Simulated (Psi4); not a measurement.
Psi4 input (wB97X-D/6-311+G**):

```
memory 1500 MB

molecule {
-1 1
O    -0.85177100   -0.26287000   -1.11410600
O    -0.78317200   -0.24781200    0.26779000
N     0.38790200    0.11808400    0.85166700
O     1.29552900    0.40735900    0.10110800
symmetry c1
no_reorient
no_com
}

set {
  basis 6-311+G**
  reference rks
  scf_type pk
  dft_radial_points 99
  dft_spherical_points 590
  e_convergence 1e-8
  d_convergence 1e-7
  maxiter 150
}

e = energy('wb97x-d')
print_out(f'\nFINAL {e:.10f} DIPOLE {variable("CURRENT DIPOLE")[0]:.6f} {variable("CURRENT DIPOLE")[1]:.6f} {variable("CURRENT DIPOLE")[2]:.6f}\n')
```

Output:

```
   => Loading Basis Set <=

    Name: 6-311+G**
    Role: ORBITAL
    Keyword: BASIS
    atoms 1-2, 4 entry O          line   171 file 6-311pgss.gbs
    atoms 3      entry N          line   150 file 6-311pgss.gbs

   => WB97X-D: Empirical Dispersion <=

    Chai and Head-Gordon Dispersion Correction
    Chai, J.-D.; Head-Gordon, M. (2010), J. Chem. Phys., 132: 6615-6620

        s6 =       1.000000

         ---------------------------------------------------------
                                   SCF
               by Justin Turney, Rob Parrish, Andy Simmonett
                          and Daniel G. A. Smith
                              RKS Reference
         ---------------------------------------------------------

  ==> Geometry <==

    Molecular point group: c1
    Full point group: C1

    Geometry (in Angstrom), charge = -1, multiplicity = 1:

       Center              X                  Y                   Z               Mass
    ------------   -----------------  -----------------  -----------------  -----------------
         O           -0.851771000000    -0.262870000000    -1.114106000000    15.994914619570
         O           -0.783172000000    -0.247812000000     0.267790000000    15.994914619570
         N            0.387902000000     0.118084000000     0.851667000000    14.003074004430
         O            1.295529000000     0.407359000000     0.101108000000    15.994914619570

  Running in c1 symmetry.

  Rotational constants: A =      0.82202  B =      0.25496  C =      0.19460 [cm^-1]
  Rotational constants: A =  24643.56236  B =   7643.55992  C =   5834.04566 [MHz]
  Nuclear repulsion =  112.044266802705053

  Charge       = -1
  Multiplicity = 1
  Electrons    = 32
  Nalpha       = 16
  Nbeta        = 16

  ==> Algorithm <==

  SCF Algorithm Type is PK.
  DIIS enabled.
  MOM disabled.
  Fractional occupation disabled.
  Guess Type is SAD.
  Energy threshold   = 1.00e-08
  Density threshold  = 1.00e-07
  Integral threshold = 1.00e-12

  ==> Primary Basis <==

  Basis Set: 6-311+G**
    Blend: 6-311+G**
    Number of shells: 40
    Number of basis functions: 88
    Number of Cartesian functions: 92
    Spherical Harmonics?: true
    Max angular momentum: 2

  ==> DFT Potential <==

   => LibXC <=

    Version 7.1.2
    S. Lehtola, C. Steigemann, M. J. T. Oliveira, and M. A. L. Marques,  SoftwareX 7, 1–5 (2018) (10.1016/j.softx.2017.11.002)

   => Composite Functional: WB97X-D <=

    wB97X-D Hyb-GGA Exchange-Correlation Functional

    J.-D. Chai and M. Head-Gordon,  Phys. Chem. Chem. Phys. 10, 6615–6620 (2008) (10.1039/B810189B)

    Deriv               =              1
    GGA                 =           TRUE
    Meta                =          FALSE

    Exchange Hybrid     =           TRUE
    MP2 Hybrid          =          FALSE

   => Exchange-Correlation Functionals <=

    1.0000   wB97X-D range-separated functional

   => Exact (HF) Exchange <=

    0.7780            HF,LR [omega = 0.2000]
    0.2220               HF

   => LibXC Density Thresholds  <==

    XC_HYB_GGA_XC_WB97X_D:  1.00E-14

   => Molecular Quadrature <=

    Radial Scheme          =       TREUTLER
    Pruning Scheme         =           NONE
    Nuclear Scheme         =       TREUTLER

    Blocking Scheme        =         OCTREE
    BS radius alpha        =              1
    Pruning alpha          =              1
    Radial Points          =             99
    Spherical Points       =            590
    Total Points           =         228435
    Total Blocks           =           1741
    Max Points             =            256
    Max Functions          =             88
    Weights Tolerance      =       1.00E-15

  ==> Integral Setup <==

  Using in-core PK algorithm.
   Calculation information:
      Number of atoms:                   4
      Number of AO shells:              40
      Number of primitives:             76
      Number of atomic orbitals:        92
      Number of basis functions:        88

      Integral cutoff                 1.00e-12
      Number of threads:                 1

  Performing in-core PK
  Using 23008458 doubles for integral storage.
  We computed 314000 shell quartets total.
  Whereas there are 336610 unique shell quartets.

  Computing range-separated integrals for PK
  We computed 314000 wK shell quartets total.
  Whereas there are 336610 wK unique shell quartets.

  ==> DiskJK: Disk-Based J/K Matrices <==

    J tasked:                  Yes
    K tasked:                  Yes
    wK tasked:                 Yes
    Omega:               2.000E-01
    Schwarz Cutoff:          1E-12


  Cached 100.0% of DFT collocation blocks in 0.480 [GiB].

  Minimum eigenvalue in the overlap matrix is 8.0739486489E-04.
  Reciprocal condition number of the overlap matrix is 1.1886194324E-04.
    Using symmetric orthogonalization.

  ==> Pre-Iterations <==

  SCF Guess: Superposition of Atomic Densities via on-the-fly atomic UHF (no occupation information).

   -------------------------
    Irrep   Nso     Nmo
   -------------------------
     A         88      88
   -------------------------
    Total      88      88
   -------------------------

  ==> Iterations <==

                        Total Energy        Delta E     RMS |[F,P]|

   @RKS iter SAD:  -279.35236621990435   -2.79352e+02   0.00000e+00
   @RKS iter   1:  -280.05718522613694   -7.04819e-01   8.41930e-03 ADIIS/DIIS
   @RKS iter   2:  -279.73575891981392    3.21426e-01   1.37689e-02 ADIIS/DIIS
   @RKS iter   3:  -280.25446280843113   -5.18704e-01   1.94295e-03 ADIIS/DIIS
   @RKS iter   4:  -280.26413200641838   -9.66920e-03   7.28900e-04 ADIIS/DIIS
   @RKS iter   5:  -280.26520063436203   -1.06863e-03   4.59475e-04 ADIIS/DIIS
   @RKS iter   6:  -280.26579062919336   -5.89995e-04   9.29570e-05 DIIS
   @RKS iter   7:  -280.26582293365004   -3.23045e-05   4.86748e-05 DIIS
   @RKS iter   8:  -280.26583135950114   -8.42585e-06   1.28937e-05 DIIS
   @RKS iter   9:  -280.26583327936140   -1.91986e-06   6.93032e-06 DIIS
   @RKS iter  10:  -280.26583373619559   -4.56834e-07   1.02573e-06 DIIS
   @RKS iter  11:  -280.26583376074041   -2.45448e-08   3.24078e-07 DIIS
   @RKS iter  12:  -280.26583376223419   -1.49379e-09   1.01883e-07 DIIS
   @RKS iter  13:  -280.26583376233646   -1.02261e-10   2.19953e-08 DIIS
  Energy and wave function converged.

  ==> Post-Iterations <==

   Electrons on quadrature grid:
      Ntotal   =   31.9999999379 ; deviation = -6.210e-08

    Orbital Energies [Eh]
    ---------------------

    Doubly Occupied:

       1A    -19.153946     2A    -19.086396     3A    -19.011537
       4A    -14.380735     5A     -1.104179     6A     -0.983534
       7A     -0.757004     8A     -0.510849     9A     -0.409364
      10A     -0.383168    11A     -0.375674    12A     -0.263330
      13A     -0.256964    14A     -0.154586    15A     -0.110882
      16A     -0.091086

    Virtual:

      17A      0.213238    18A      0.277892    19A      0.297466
      20A      0.318429    21A      0.327077    22A      0.344790
      23A      0.415299    24A      0.424481    25A      0.442004
      26A      0.444015    27A      0.448103    28A      0.484547
      29A      0.488964    30A      0.503809    31A      0.514181
      32A      0.568680    33A      0.589044    34A      0.602166
      35A      0.628031    36A      0.703630    37A      1.020590
      38A      1.022363    39A      1.088300    40A      1.226410
      41A      1.304346    42A      1.306965    43A      1.320814
      44A      1.328614    45A      1.354947    46A      1.398164
      47A      1.405363    48A      1.431554    49A      1.534006
      50A      1.821778    51A      1.845893    52A      1.880933
      53A      2.062209    54A      2.125610    55A      2.194696
      56A      2.486469    57A      2.705463    58A      2.798607
      59A      2.922459    60A      2.973568    61A      3.070561
      62A      3.129297    63A      3.167860    64A      3.198672
      65A      3.318292    66A      3.432733    67A      3.473793
      68A      3.501601    69A      3.613418    70A      3.784296
      71A      3.912137    72A      4.107022    73A      4.165403
      74A      4.383634    75A      4.722098    76A      5.159748
      77A      5.201466    78A      5.276030    79A      5.287759
      80A      5.360093    81A      5.408599    82A      5.649268
      83A      6.015602    84A      6.426332    85A     35.684795
      86A     50.126048    87A     50.200617    88A     50.227769

    Final Occupation by Irrep:
              A
    DOCC [    16 ]
    NA   [    16 ]
    NB   [    16 ]

  @RKS Final Energy:  -280.26583376233646

   => Energetics <=

    Nuclear Repulsion Energy =            112.0442668027050530
    One-Electron Energy =                -614.8734520234195315
    Two-Electron Energy =                 245.5312363360449126
    DFT Exchange-Correlation Energy =     -22.9677091995631528
    Empirical Dispersion Energy =          -0.0001756781037666
    VV10 Nonlocal Energy =                  0.0000000000000000
    Total Energy =                       -280.2658337623364559

Computation Completed

Properties will be evaluated at   0.000000,   0.000000,   0.000000 [a0]

Properties computed using the SCF density matrix

 Multipole Moments:

 ------------------------------------------------------------------------------------
     Multipole            Electronic (a.u.)      Nuclear  (a.u.)        Total (a.u.)
 ------------------------------------------------------------------------------------

 L = 1.  Multiply by 2.5417464519 to convert [e a0] to [Debye]
 Dipole X            :          0.3044148            0.0000038            0.3044186
 Dipole Y            :          0.0917539            0.0000076            0.0917615
 Dipole Z            :          0.8604079            0.0000094            0.8604173
 Magnitude           :                                                    0.9172834

 ------------------------------------------------------------------------------------

FINAL -280.2658337623 DIPOLE 0.304419 0.091762 0.860417

*** Psi4 exiting successfully. Buy a developer a beer!
```

The dipole moment of an ion depends on the origin.

The geometry given is a B3LYP-D3(BJ)/def2-TZVP minimum.
